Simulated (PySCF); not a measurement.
Gas-phase reaction: 2 Ga(OH)3 + O = Ga2O + 3 H2O2

Computed with PySCF and rigid-rotor harmonic-oscillator thermochemistry at 1 bar. S°(298 K) at PBE0/def2-TZVP differs from the NASA 1993 table for H2O2 (-8 J/mol/K); whether the harmonic model or the table's entry is off was not settled. † marks an energy on the PBE0/def2-TZVP geometry and frequencies; other levels use their own. MP2 and CCSD(T) freeze the core. Open shells (unrestricted): O (multiplicity 3, electronic degeneracy 9); the rest are closed-shell singlets. Spin-orbit splitting is ignored; it lowers the true energy and changes the entropy of O. B3LYP is the form with VWN-RPA correlation. Ga: all electrons, no relativistic terms. No R ln 2 is added for the mirror-image form of H2O2. Ga(OH)3: computed as isolated molecules; such fragments, hydroxides, amides, oligomers or adducts are transient or little studied in the gas. MP2 isn't extrapolated to the basis-set limit; its ΔH°(298 K) is 823.3 kJ in def2-SVP and 825.7 kJ in def2-TZVPP. CCSD(T) isn't extrapolated to the basis-set limit; its ΔH°(298 K) is 756.2 kJ in def2-SVP and 777.3 kJ in def2-TZVPP. The harmonic model lacks anharmonicity and excited electronic states, which grow with temperature; levels with a mode under 35 cm⁻¹ are left out. Internal rotation in H2O2 is treated as a harmonic vibration of one conformer, which makes the entropy rough. Soft modes under 120 cm⁻¹ make the harmonic entropy rough for Ga2O.

```csv
level,"ΔE electronic, kJ","ΔH°(298 K), kJ","ΔS°(298 K), J/K","ΔG°(800 K), kJ"
B3LYP/def2-TZVP†,649,657,173,530
CCSD(T)/def2-SVP†,748,756,173,628
CCSD(T)/def2-TZVPP†,769,777,173,650
M06-2X/def2-TZVP†,769,777,173,649
MP2/def2-SVP†,815,823,173,696
PBE/def2-TZVP†,595,602,173,475
PBE0/def2-QZVP†,701,709,173,581
PBE0/def2-SVP†,681,689,173,562
PBE0/def2-TZVP,694,702,173,574
r2SCAN/def2-TZVP†,726,734,173,606
ωB97M-V/def2-TZVP†,691,698,173,571
```
ΔH° is lowest at PBE/def2-TZVP† and highest at MP2/def2-SVP†. No reference value is set beside these.
